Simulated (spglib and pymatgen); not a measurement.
Space group P4/mbm (No. 127); a = b = 6.532 Å, c = 3.374 Å, α = β = γ = 90.00°

```
atom  site  symmetry       x       y       z
----  ----  --------  ------  ------  ------
Be      4g      m.2m  0.1131  0.3869  0.0000
Nb      2a     4/m..  0.0000  0.0000  0.0000
Nb      4h      m.2m  0.3204  0.1796  0.5000
```

### Question
How many optical modes are there at Γ, of which symmetry, and which show in IR and Raman spectra?

### Answer
Point group 4/mmm, 10 atoms in the primitive cell, 30 modes. Γ = 2A1g + 2A2g + 2B1g + 2B2g + 2Eg + A1u + 3A2u + 2B1u + 6Eu. Acoustic: A2u + Eu. IR active: 2A2u + 5Eu. Raman active: 2A1g + 2B1g + 2B2g + 2Eg. Silent: 2A2g + A1u + 2B1u. (Labels as in phonopy's character tables, standard setting.)

The structure is the DFT-relaxed one (GGA, GGA+U or r2SCAN) of Materials Project entry mp-11272. Worked out with spglib and pymatgen to 0.01 Å.
